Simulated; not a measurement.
Defect migration in Rb2Zn3S4 (Ibam): interstitial Na, charge state +1. All values below come from PBE, PAW (plane waves to 420 eV).

72-site cell at the relaxed PBE lattice, the Γ point alone, smearing 0.01 eV, spin-restricted, no finite-size correction. No zero-point or tunnelling terms. The charge state is imposed; whether it is stable for some Fermi level was not computed. Sites that were not tried may lie lower.

One image of a converged migration path:

```xyz
73
Lattice="11.6549 0.0000 0.0000 0.0000 11.2452 0.0000 0.0000 0.0000 13.6925" Properties=species:S:1:pos:R:3 pbc="T T T"
Rb     1.5779     7.0178    -0.0059
Rb     7.3480     6.9864    -0.0013
Rb     4.2657     4.2316    -0.0022
Rb    10.1103     4.2568    -0.0082
Rb     4.4596     9.8862    -0.0026
Rb    10.2698     9.8987    -0.0093
Rb     1.3797     1.3508    -0.0014
Rb     7.1806     1.3565    -0.0029
Zn     0.0881     5.6971     3.3124
Zn     5.8014     5.6184     3.3911
Zn     0.0796     5.6854    10.3603
Zn     5.7974     5.6153    10.2963
Zn     2.9301     8.1667     3.4023
Zn     8.7257     8.0841     3.3511
Zn     2.9062     3.0857    10.2708
Zn     8.7209     3.0989    10.3332
Zn     2.9097     3.0904     3.4172
Zn     8.7238     3.1075     3.3427
Zn     2.9267     8.1615    10.2823
Zn     8.7193     8.0751    10.3346
S      4.5182     4.1229     8.9332
S     10.3544     4.2437     9.0772
S      1.3125     7.1302     4.7371
S      7.1031     7.0985     4.7239
S      1.3108     7.1251     8.9451
S      7.0967     7.0939     8.9606
S      4.5219     4.1278     4.7562
S     10.3567     4.2596     4.5892
S      4.5354     7.1271    11.6219
S     10.3926     7.1338    11.6719
S      1.3039     4.1072     2.0566
S      7.0606     4.1008     2.0554
S      1.2947     4.1009    11.6239
S      7.0629     4.0970    11.6262
S      4.5397     7.1318     2.0654
S     10.3971     7.1462     2.0065
Rb     4.4513     1.3588     6.8460
Rb    10.5818     0.5311     6.8541
Rb     1.6510     9.7050     6.8417
Rb     7.1130     9.8448     6.8411
Rb     1.7477     4.3306     6.8423
Rb     7.0031     4.4152     6.8500
Rb     4.3357     7.0385     6.8407
Rb    10.1192     7.0375     6.8392
Zn     2.8898     0.0099    10.2344
Zn     8.7271    -0.0114    10.2614
Zn     2.8922     0.0164     3.4533
Zn     8.7352    -0.0040     3.4238
Zn    -0.0022     2.5262    10.2859
Zn     5.8440     2.5104    10.2274
Zn     0.0169     8.7209     3.3784
Zn     5.8272     8.7216     3.4013
Zn     0.0132     8.7113    10.3050
Zn     5.8235     8.7177    10.2861
Zn    -0.0003     2.5371     3.3943
Zn     5.8495     2.5139     3.4640
S      1.6439     9.7742     2.0881
S      7.4485     9.7576     2.0822
S      4.2077     1.4835    11.5510
S     10.0142     1.4884    11.5971
S      4.2130     1.4876     2.1403
S     10.0169     1.4938     2.0823
S      1.6377     9.7685    11.5965
S      7.4459     9.7498    11.6059
S      1.5829     1.5150     4.7896
S      7.5517     1.5580     4.8284
S      4.2178     9.7542     8.9269
S      9.9818     9.6434     8.9897
S      4.2198     9.7595     4.7601
S      9.9885     9.6523     4.6972
S      1.5856     1.5082     8.8951
S      7.5401     1.5467     8.8594
Na     9.8143     3.1965     6.8250
```
Cell charge +1.

**Question.** Which atoms (counted from 1) feel the largest forces?

**Answer.** 
| atom | element | Fx | Fy | Fz (eV/Å) |
|---|---|---|---|---|
| 73 | Na | -0.32 | -0.03 | 0.00 |
| 42 | Rb | -0.09 | 0.03 | 0.00 |
| 38 | Rb | 0.10 | -0.02 | 0.00 |
